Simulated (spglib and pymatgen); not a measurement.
```cif
data_Be12K16O20
_chemical_formula_sum 'K16 Be12 O20'
_space_group_name_H-M_alt 'C2/c'
_space_group_IT_number 15
_space_group_name_Hall '-C 2yc'
_cell_length_a 10.28370
_cell_length_b 7.23161
_cell_length_c 10.72233
_cell_angle_alpha 90.000
_cell_angle_beta 118.063
_cell_angle_gamma 90.000
loop_
_atom_site_label
_atom_site_type_symbol
_atom_site_symmetry_multiplicity
_atom_site_Wyckoff_symbol
_atom_site_fract_x
_atom_site_fract_y
_atom_site_fract_z
_atom_site_occupancy
K1 K 8 f 0.16630 0.39100 0.09460 1
K2 K 8 f 0.17290 0.08140 0.57560 1
Be1 Be 4 e 0.00000 0.68900 0.25000 1
Be2 Be 4 e 0.00000 0.26740 0.25000 1
Be3 Be 4 e 0.00000 0.02100 0.75000 1
O1 O 4 e 0.00000 0.47770 0.25000 1
O2 O 8 f 0.44880 0.32310 0.12150 1
O3 O 8 f 0.12790 0.13770 0.26820 1
```

Question: Decompose the zone-centre vibrations into irreducible representations and say which are IR or Raman active.

Answer: Point group 2/m, 24 atoms in the primitive cell, 72 modes. Γ = 16Ag + 20Bg + 16Au + 20Bu. Acoustic: Au + 2Bu. IR active: 15Au + 18Bu. Raman active: 16Ag + 20Bg. Silent: none. (Labels as in phonopy's character tables, standard setting.)

Structure: Materials Project mp-28158, relaxed with DFT. By spglib and pymatgen, symprec 0.01 Å.
